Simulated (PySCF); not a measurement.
Gas-phase reaction: C4H8 (isobutene) + 4 CH3 = 2 C4H10 (n-butane)

Computed with PySCF (xtb for GFN2) and rigid-rotor harmonic-oscillator thermochemistry at 1 bar. Table values come from the NASA 1993 polynomials. † marks an energy on the PBE0/def2-TZVP geometry and frequencies; other levels use their own. 6-31G* has spherical d functions here. Open shells (unrestricted): CH3 (multiplicity 2); the rest are closed-shell singlets. GFN2 has no spin-polarisation term. B3LYP is the form with VWN-RPA correlation.

Levels: a) HF/6-31G*; b) GFN2-xTB; c) B3LYP/6-31G*; d) LDA/def2-TZVP†; e) HF/def2-TZVP†.

Problem. Order the levels by the distance of their ΔH°(298 K) from the table for this reaction, closest first.

Solution. c (+14 kJ), d (-190 kJ), a (+251 kJ), e (+289 kJ), b (-321 kJ)

The table gives -822 kJ. The order holds for this reaction alone, and for the 1993 entries, some of which have been revised since.
